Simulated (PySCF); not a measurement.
Gas-phase reaction: AlCl₃ + O → AlOCl + 2 Cl

Method: PySCF energies plus ideal-gas RRHO corrections (1 bar). Table values come from the NASA 1993 polynomials. After a fit of one offset per element over all species, the range-separated, M06-2X, PBE0/def2-QZVP and CCSD(T)/def2-TZVPP enthalpies, where run, lie to one side of the table for AlOCl (+112 kJ/mol): a fault of the table's entry, another state or a shared error of the levels is possible; this was not checked at source. S°(298 K) at PBE0/def2-TZVP differs from the NASA 1993 table for AlOCl (+8 J/mol/K); whether the harmonic model or the table's entry is off was not settled. † marks an energy on the PBE0/def2-TZVP geometry and frequencies; other levels use their own. 6-31G* has spherical d functions here. Open shells (unrestricted): O (multiplicity 3, electronic degeneracy 9), Cl (multiplicity 2, electronic degeneracy 6); the rest are closed-shell singlets. Spin-orbit splitting is ignored; it lowers the true energy and changes the entropy of O, Cl. B3LYP is the form with VWN-RPA correlation. For this reaction the table lies outside the span of B3LYP, CCSD(T), M06-2X, MP2, PBE0, r2SCAN, ωB97M-V, ωB97X-V in their largest bases here; which side is off was not settled. The harmonic model lacks anharmonicity and excited electronic states, which grow with temperature; levels with a mode under 35 cm⁻¹ are left out. The table's entry may be an old estimate for AlCl₃, AlOCl (not checked at source).

```csv
level,"ΔH°(298 K), kJ",minus table,"ΔG°(1800 K), kJ"
table,229.9,-,39.7
B3LYP/6-31G*,333.9,104.0,119.3
BLYP/def2-TZVP†,278.5,48.6,66.7
HF/6-31G*,488.5,258.6,276.3
HF/def2-TZVP†,479.0,249.1,267.2
PBE0/def2-TZVP,372.6,142.7,160.8
ωB97M-V/def2-TZVP†,371.7,141.8,159.9
```
